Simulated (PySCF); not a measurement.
All values below come from B3LYP-D3(BJ)/def2-TZVP (PySCF 2.14.0). All species are isolated molecules in the gas phase. B3LYP has the VWN-RPA correlation part, as in Gaussian. 

Reference species (SMILES): `O=C1CC1` (neutral, multiplicity 1).

HOMO–LUMO gap: 5.57 eV
HOMO: -6.78 eV

Changed species: `C1[C@@H]2O[C@H]12`.

Task: What does the change do to the HOMO–LUMO gap and HOMO?

Result: the HOMO–LUMO gap rises by 2.29 eV, to 7.86 eV; the HOMO increases by 0.30 eV, to -6.48 eV.
